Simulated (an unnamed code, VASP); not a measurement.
# AlWS4 in two plane-wave programs, part 2 of 2

Wanted: the spread between two codes on one cell, functional and k mesh. The cell is invented: As first built, before any earlier steps moved the atoms or strained the cell (in the runner's words): S for O in the AlWO4 structure of space group Cmmm. It may not be a known or stable phase. The two relaxations start from unlike cells of this crystal (the structure described is the unnamed code's start), so only their ends are compared.

VASP 6.6.1 and the unnamed code.

So far: The starting structure; the unnamed code: relaxation of cell and atoms, PBEsol; VASP: relaxation of cell and atoms, PBEsol.

### 3. VASP: relaxation of cell and atoms, PBEsol (continued)

Level of this step: PBEsol, no spin polarisation; plane waves and PAW (Al, W, S); invented cell (VASP).

Numbers of over 12 decimals in the logs are rounded to 6 here.

Parts of OUTCAR (step 3):

```text
ion  position               nearest neighbor table
   1  0.500  0.500  0.000-   4 2.30   3 2.30   4 2.30   3 2.30   5 2.50   6 2.50
   2  0.000  0.000  0.500-   3 2.38   4 2.38   5 2.38   6 2.38   5 2.38   6 2.38
   3  0.301  0.301  0.500-   1 2.30   1 2.30   2 2.38
   4  0.699  0.699  0.500-   1 2.30   1 2.30   2 2.38
   5  0.799  0.201  0.000-   2 2.38   2 2.38   1 2.50
   6  0.201  0.799  0.000-   2 2.38   2 2.38   1 2.50

  LATTYP: Found a base centered orthorhombic cell.
 ALAT       =     7.8947127726
 B/A-ratio  =     1.0584494897
 C/A-ratio  =     0.4272285664

 Subroutine GETGRP returns: Found  8 space group operations
 (whereof  8 operations were pure point group operations)

The static configuration has the point symmetry D_2h.

 Found     28 irreducible k-points:

   k-points           NKPTS =     28   k-points in BZ     NKDIM =     28   number of bands    NBANDS=     22

   dimension x,y,z NGX =    48 NGY =   48 NGZ =   28
   dimension x,y,z NGXF=    96 NGYF=   96 NGZF=   56

   ENCUT  =  600.0 eV  44.10 Ry    6.64 a.u.  11.48 11.48  6.74*2*pi/ulx,y,z

   NELECT =      33.0000    total number of electrons

 k-points in reciprocal lattice and weights: Automatic mesh
   0.00000000  0.00000000  0.00000000       0.010
   0.25000000 -0.00000000  0.00000000       0.042
   0.50000000 -0.00000000  0.00000000       0.021
   0.25000000  0.25000000  0.00000000       0.021
   0.50000000  0.25000000  0.00000000       0.042
  -0.25000000  0.25000000  0.00000000       0.021
   0.50000000  0.50000000  0.00000000       0.010
   0.00000000  0.00000000  0.16666667       0.021
   0.25000000 -0.00000000  0.16666667       0.083
[...]
-0.25000000  0.25000000  0.50000000       0.021
   0.50000000  0.50000000  0.50000000       0.010

 average (electrostatic) potential at core
       1 -74.8015       2 -40.9443       3 -85.8889       4 -85.8889       5 -86.2658
       6 -86.2658

 E-fermi :   5.6038

 k-point     1 :       0.0000    0.0000    0.0000
  band No.  band energies     occupation
    ...
     13       4.1371      2.00000
     14       4.8272      2.00000
     15       4.9460      2.00000
     16       5.0444      2.00000
     17       5.4190      2.00000
     18       6.1968      0.00000
     19       6.4291      0.00000
     20       7.8674      0.00000
     21       9.2501      0.00000
     22       9.2696      0.00000

 k-point     2 :       0.2500   -0.0000    0.0000
  band No.  band energies     occupation
    ...
     13       3.5551      2.00000
     14       4.2081      2.00000
     15       4.6973      2.00000
     16       4.7994      2.00000
     17       5.2692      2.00000
     18       5.9364      0.00000
     19       6.6648      0.00000
     20       8.8954      0.00000
     21       9.2288      0.00000
     22       9.3803      0.00000

 k-point     3 :       0.5000   -0.0000    0.0000
  band No.  band energies     occupation
    ...
     13       3.5470      2.00000
     14       3.7361      2.00000
     15       4.6116      2.00000
     16       4.7054      2.00000
     17       4.9671      2.00000
     18       5.6268      0.27806
     19       6.7984      0.00000
     20       9.2214      0.00000
     21       9.5255      0.00000
     22       9.7613      0.00000

  Total       -0.0028593      0.0062705     -0.0036169      0.0000000      0.0000000      0.0000000
  in kB       -0.0411661      0.0902774     -0.0520732      0.0000000      0.0000000      0.0000000
  external PRESSURE =      -0.0009873 kB  Pullay stress =       0.0000000 kB

  energy-cutoff  :      600.00
  volume of cell :      111.28
      direct lattice vectors                 reciprocal lattice vectors
     3.947682596 -4.178591596  0.000000000     0.126656586 -0.119657542  0.000000000
     3.947682596  4.178591596  0.000000000     0.126656586  0.119657542  0.000000000
     0.000000000  0.000000000  3.373131153     0.000000000  0.000000000  0.296460456

 POSITION                                       TOTAL-FORCE (eV/Angst)
 -----------------------------------------------------------------------------------
      3.94768      0.00000      0.00000         0.000000      0.000000      0.000000
      0.00000      0.00000      1.68657         0.000000      0.000000      0.000000
      2.37780      0.00000      1.68657         0.000220      0.000000      0.000000
      5.51756      0.00000      1.68657        -0.000220      0.000000      0.000000
      3.94768     -2.49999      0.00000         0.000000     -0.003906      0.000000
      3.94768      2.49999      0.00000         0.000000      0.003906      0.000000
 -----------------------------------------------------------------------------------
    total drift:                                0.000476     -0.000000     -0.000575

  FREE ENERGIE OF THE ION-ELECTRON SYSTEM (eV)
  ---------------------------------------------------
  free  energy   TOTEN  =       -38.9672828385 eV

  energy  without entropy=      -38.9666421309  energy(sigma->0) =      -38.96696248

 reached required accuracy - stopping structural energy minimisation

 total charge
# of ion       s       p       d       tot
------------------------------------------
    1        0.351   0.362   0.000   0.713
    2        0.589   0.715   4.073   5.377
    3        1.323   2.437   0.000   3.760
    4        1.323   2.437   0.000   3.760
    5        1.338   2.358   0.000   3.697
    6        1.338   2.358   0.000   3.697
--------------------------------------------------
tot          6.263  10.667   4.073  21.003

[... 3 further parts left out ...]
```

This run has no spin polarisation, so a moment on W, if there is one, isn't seen. Its electron count is odd, so without a moment it is a metal by construction.

### 4. Differences

Known differences besides the potentials themselves: the data sets hold 41 valence electrons in the unnamed code (on its default PAW (the set named soft_2) files) and 33 in VASP; the cutoff is 420 eV in the unnamed code and 600 eV in VASP; the unnamed code makes its cores anew for this functional, VASP keeps those of its PBE data sets; the unnamed code adds a Pulay correction to the stress that steers its cell, VASP none. Total energies have different zeros and are not compared.

Both answers:

| quantity | unnamed code | VASP | difference |
| --- | --- | --- | --- |
| volume (Å³) | 111.40 | 111.28 | +0.10 % |
| edge a after relaxation, in the typed setting (Å) | 5.748 | 5.748 | -0.01 % |
| edge c after relaxation, in the typed setting (Å) | 3.377 | 3.373 | +0.12 % |

### 5. Outcome

| Quantity | Value |
| --- | --- |
| difference in edge c after relaxation, in the typed setting (relaxation of cell and atoms, PBEsol) | 0.12 % |

**Reading.** The difference in edge c after relaxation, in the typed setting is 0.12 % (relaxation of cell and atoms, PBEsol), within the 1.2 % picked in this series as the mark of a large difference, as far as the stopping tolerances let one tell. The data sets hold unlike numbers of valence electrons (41 in the unnamed code and 33 in VASP), so part of the differences may come from the potentials. How closely two codes agree says nothing of how well the functional describes the real material.

[Lines on the potential files, build, host, timing and source positions are cut from VASP's logs without a mark.]

[Logs are printed without paths, hosts, clocks, repeated set-up lines and the standing remarks that a program may print on its own settings, such as how far it seeks lower states.]

[Hosts, paths, dates, database ids (printed as entryN), source tags and the programs' standing remarks are cut or masked in the printed files.]

[VASP runs that did not converge can be left out without a line of their own.]
